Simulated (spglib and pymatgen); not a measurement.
Space group Fm-3m (No. 225); a = b = c = 9.863 Å, α = β = γ = 90.00°

| atom | site | symmetry | x | y | z |
|---|---|---|---|---|---|
| Rb | 8c | -43m | 0.2500 | 0.2500 | 0.2500 |
| Tl | 4b | m-3m | 0.5000 | 0.5000 | 0.5000 |
| Bi | 4a | m-3m | 0.0000 | 0.0000 | 0.0000 |
| F | 24e | 4m.m | 0.0000 | 0.0000 | 0.2304 |

Task: How many optical modes are there at Γ, of which symmetry, and which show in IR and Raman spectra?

Result: Point group m-3m, 10 atoms in the primitive cell, 30 modes. Γ = A1g + Eg + T1g + 2T2g + 5T1u + T2u. Acoustic: T1u. IR active: 4T1u. Raman active: A1g + Eg + 2T2g. Silent: T1g + T2u. (Labels as in phonopy's character tables, standard setting.)

Structure: Materials Project mp-1113927, relaxed with DFT. (spglib and pymatgen; tolerance 0.01 Å.)
